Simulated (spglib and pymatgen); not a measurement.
Simulated powder pattern, Co Kα, λ = 1.79026 Å (kinematic, ideal powder, no thermal factors, no anomalous dispersion; the 14 strongest lines at most, above 1 %, up to 2θ = 90°):

```
2θ (°)  I/Imax (%)
------  ----------
18.77           51
19.16           64
20.32           63
21.01          100
24.00           26
25.80           35
30.88           34
32.33           34
33.75           25
34.00           51
34.63           57
34.88           54
35.12           23
49.32           25
```

Q: To which candidate does the pattern belong?
A) ZnH2(SeO4)2, P2₁/c (No. 14), a = 5.1659 Å, b = 8.7821 Å, c = 8.5414 Å, α = γ = 90.00°, β = 119.24°
B) K2ZnH8N4, P-1 (No. 2), a = 6.9321 Å, b = 7.5002 Å, c = 8.1304 Å, α = 71.96°, β = 84.18°, γ = 64.18°
C) ZnH4(NO4)2, P2₁/c (No. 14), a = 5.7182 Å, b = 6.2399 Å, c = 8.6387 Å, α = γ = 90.00°, β = 90.36°
D) ZnH6(Se2N)2, P2₁ (No. 4), a = 6.1300 Å, b = 12.0314 Å, c = 6.7558 Å, α = γ = 90.00°, β = 114.10°

A: D, ZnH6(Se2N)2, P2₁ (No. 4), a = 6.1300 Å, b = 12.0314 Å, c = 6.7558 Å, α = γ = 90.00°, β = 114.10°

Other candidates: ZnH2(SeO4)2, DFT-relaxed, Materials Project mp-24547; K2ZnH8N4, DFT-relaxed, Materials Project mp-722979; ZnH4(NO4)2, DFT-relaxed, Materials Project mp-696291.

Structure: Materials Project mp-1192685, relaxed with DFT. Analysis: spglib and pymatgen, 0.01 Å.
